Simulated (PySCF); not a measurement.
Gas-phase reaction: 2 GaH3 + Br2 = 2 GaBr + 3 H2

Energies from PySCF (xtb for GFN2), thermal terms from the rigid-rotor harmonic-oscillator model, ideal gas at 1 bar. † marks an energy on the PBE0/def2-TZVP geometry and frequencies; other levels use their own. All species are closed-shell singlets. Br, Ga: all electrons, no relativistic terms. GaH3: computed as isolated molecules; such fragments, hydroxides, amides, oligomers or adducts are transient or little studied in the gas.

BLYP/def2-TZVP† gives ΔH°(298 K) = -404 kJ.

Question: What do HF/def2-TZVP†, GFN2-xTB, PBE0/def2-TZVP give?

Answer: HF/def2-TZVP†: -349 kJ; GFN2-xTB: -383 kJ; PBE0/def2-TZVP: -338 kJ. For scale, ΔH°(298 K) is -404 kJ at this level, -348 kJ at ωB97M-V/def2-TZVP†, and runs from -404 to -292 kJ over the 20 levels computed.
